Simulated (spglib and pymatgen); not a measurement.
This cell was written in a non-standard basis with a shifted origin.

```
CrI2
1.0
    6.59298    -2.09825    -3.75247
   -6.37522    -5.55975     1.13350
    2.71751    -8.14320    -6.21039
Cr I
1 2
Direct
  0.61920   0.76100   0.82726
  0.11882   0.98426   0.82726
  0.11958   0.53774   0.82726
```

### Question
What is the symmetry of this crystal? Give space group, standard cell and sites.

### Answer
Monoclinic, point group 2/m, Pearson symbol mS6; the primitive cell holds 3 atoms. Sites, in one of the equivalent choices of origin:

Space group C2/m (No. 12); a = 7.871 Å, b = 3.947 Å, c = 8.096 Å, α = 90.00°, β = 115.40°, γ = 90.00°

| atom | site | symmetry | x | y | z |
|---|---|---|---|---|---|
| Cr | 2a | 2/m | 0.0000 | 0.0000 | 0.0000 |
| I | 4i | m | 0.2236 | 0.5000 | 0.2233 |

Structure: Materials Project mp-27215, relaxed with DFT. Worked out with spglib and pymatgen to 0.01 Å.
